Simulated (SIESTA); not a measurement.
**Short convergence ladders for MgF2 (Cmm2, 6 atoms in the cell)**

```
MgF2
1.0
    4.59690     0.00000     0.00000
    0.00000     4.59690     0.00000
    0.00000     0.00000     3.03475
Mg F
2 4
Direct
  0.00000   0.00000   0.01648
  0.50000   0.50000   0.50000
  0.30300   0.30300   0.00000
  0.80300   0.19700   0.50000
  0.19700   0.80300   0.50000
  0.69700   0.69700   0.00000
```

Base method: GGA PBE, numerical atomic orbitals DZP, PseudoDojo PBE standard norm-conserving potentials (rewritten from UPF to PSML) (SIESTA).

Base settings: XC.functional = GGA; XC.authors = PBE; potentials = PseudoDojo PBE standard; PAO.BasisSize = DZP; PAO.EnergyShift = 0.01 Ry; MeshCutoff = 350 Ry; kgrid.MonkhorstPack = 2 2 3; OccupationFunction = FD; ElectronicTemperature = 0.05 eV; MaxSCFIterations = 150.

**The cutoff for other potential files**

Level: DFT, GGA PBE, numerical atomic orbitals DZP, PseudoDojo PBE stringent norm-conserving potentials (rewritten from UPF to PSML).

In this ladder: pseudopotentials = PseudoDojo PBE stringent.

The second cell is the first with its lattice scaled by 0.98.

The mesh stays at the base's, so the ladder's end is converged at best in this setting alone.

Only quantities that move along the ladder and can be compared are tabulated; the gap is left out on so coarse a mesh.

```csv
MeshCutoff,free energy less the last step's (meV/atom),energy of the compressed cell less the first (meV/atom),pressure (GPa),largest difference of a force vector from the last step's (eV/Å)
193 Ry (209 Ry used),-6.84,30.62,3.59,0.017
245 Ry (270 Ry used),-3.29,30.27,3.42,0.016
298 Ry (301 Ry used),-2.94,30.23,3.42,0.001
350 Ry (381 Ry used),-1.53,30.07,3.37,0.020
420 Ry (471 Ry used),-0.83,30.03,3.35,0.023
525 Ry (536 Ry used),-0.44,29.98,3.40,0.009
700 Ry (750 Ry used),0.00,29.79,3.37,0.000
```

State of the free energy at the end of the ladder: still drifting one way, by 0.83 meV/atom over the last two steps, so the last step is no safe reference.

Coarsest MeshCutoff that holds the pressure within 0.2 GPa of the last step, with all finer ones: 245 Ry (270 Ry used); the step before is off by 0.22 GPa.

Two neighbours can agree and both be off: 245 Ry and 298 Ry differ by 0.35 meV/atom in the free energy, yet lie about 2.9 meV/atom from the last step.

**The setting basis size**

Level: DFT, GGA PBE, numerical atomic orbitals TZP, PseudoDojo PBE standard norm-conserving potentials (rewritten from UPF to PSML).

Moved along: PAO.BasisSize.

The second cell is the first with its lattice scaled by 0.98.

The mesh stays at the base's, so the ladder's end is converged at best in this setting alone.

The sets are ordered by size and need not be nested.

Only quantities that move along the ladder and can be compared are tabulated; the gap is left out on so coarse a mesh.

| basis (functions) | energy of the compressed cell less the first (meV/atom) | pressure (GPa) | largest difference of a force vector from the last step's (eV/Å) |
|---|---|---|---|
| SZ (26) | -14.36 | -7.05 | 0.026 |
| DZ (44) | -11.29 | -7.26 | 0.047 |
| SZP (52) | 28.76 | 2.86 | 0.041 |
| DZP (70) | 30.07 | 3.37 | 0.019 |
| TZP (88) | 28.50 | 3.04 | 0.000 |

Coarsest basis (functions) that holds the pressure within 1 GPa of the last step, with all finer ones: SZP (52); the step before is off by 10 GPa.

Coarsest basis (functions) that holds the energy of the compressed cell less the first within 2 meV/atom: not settled: the last two steps still differ by 1.6 meV/atom, over half the tolerance, so the ladder does not show it.

Coarsest basis (functions) that holds the forces within 0.02 eV/Å: not settled: the last two steps still differ by 0.019 eV/Å, over half the tolerance, so the ladder does not show it.

On the base run: the starting cell has typed, rounded lattice constants, without a prior relaxation at this level. Its lattice was rescaled by up to half a per cent. One atom was moved a little off its site on purpose. Values carry the incompleteness of an atom-centred basis. In the base run, with a pressure of about 3 GPa the cell is away from its equilibrium volume at this level.

Left out of this page: 1 run of the series failed or unconverged; 1 run of the series unsound by tests on forces, stress, charge or solver warnings.
